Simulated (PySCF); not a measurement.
Gas-phase reaction: 2 GaF + Br₂ ⇌ 2 GaBr + 2 F

Computed with PySCF (xtb for GFN2) and rigid-rotor harmonic-oscillator thermochemistry at 1 bar. † marks an energy on the PBE0/def2-TZVP geometry and frequencies; other levels use their own. 6-31G* has spherical d functions here. Open shells (unrestricted): F (multiplicity 2, electronic degeneracy 6); the rest are closed-shell singlets. GFN2 has no spin-polarisation term. Spin-orbit splitting is ignored; it lowers the true energy and changes the entropy of F. B3LYP is the form with VWN-RPA correlation. Br, Ga: all electrons, no relativistic terms. The harmonic model lacks anharmonicity and excited electronic states, which grow with temperature; levels with a mode under 35 cm⁻¹ are left out.

ΔH° and ΔS° at 298 K: B3LYP/6-31G* 528 kJ, 124 J/K; B3LYP/def2-TZVP† 537 kJ, 124 J/K; BLYP/def2-TZVP† 577 kJ, 124 J/K; GFN2-xTB 726 kJ, 119 J/K; HF/6-31G* 229 kJ, 126 J/K.

Task: With the heat capacities included, give log10 K (1 bar) at 500, 600, 800, 1400, 1600 K from B3LYP/6-31G*, B3LYP/def2-TZVP†, BLYP/def2-TZVP†, GFN2-xTB, HF/6-31G*.

Result: 
```tsv
T (K)	B3LYP/6-31G*	B3LYP/def2-TZVP†	BLYP/def2-TZVP†	GFN2-xTB	HF/6-31G*
500	-48.6	-49.5	-53.8	-69.6	-17.2
600	-39.4	-40.1	-43.7	-56.9	-13.2
800	-27.8	-28.4	-31.0	-41.0	-8.2
1400	-12.9	-13.2	-14.8	-20.6	-1.6
1600	-10.4	-10.7	-12.0	-17.2	-0.5
```
